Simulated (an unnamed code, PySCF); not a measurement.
Isomers of C2H5B. Gas-phase values, no solvent. One relaxed conformer stands for each flexible species; it need not be the lowest. Strings in code marks are SMILES.

Quantity: vertical ionisation energy (energy after one electron is removed minus that of the parent at the parent's geometry), in eV. The restricted reference of `BC=C` is unstable towards unrestricted orbitals.

Level 1: frozen-core MP2/cc-pVTZ // B3LYP-D3(BJ)/def2-TZVP (unnamed code)
Level 2: minus the HOMO energy of HF/6-31G* // B3LYP-D3(BJ)/def2-TZVP (PySCF)
Level 3: minus the HOMO energy of SVWN5/6-31G* // B3LYP-D3(BJ)/def2-TZVP (PySCF)
Level 4: HF/6-31G* // B3LYP-D3(BJ)/def2-TZVP (PySCF)

```csv
species,level 1,level 2,level 3,level 4
`B1CC1`,9.98,10.31,5.85,9.00
`C=BC`,8.63,8.33,4.68,7.00
`BC=C`,11.03,10.48,7.34,9.13
`[H]/B=C/C`,8.77,8.39,4.89,7.19
```
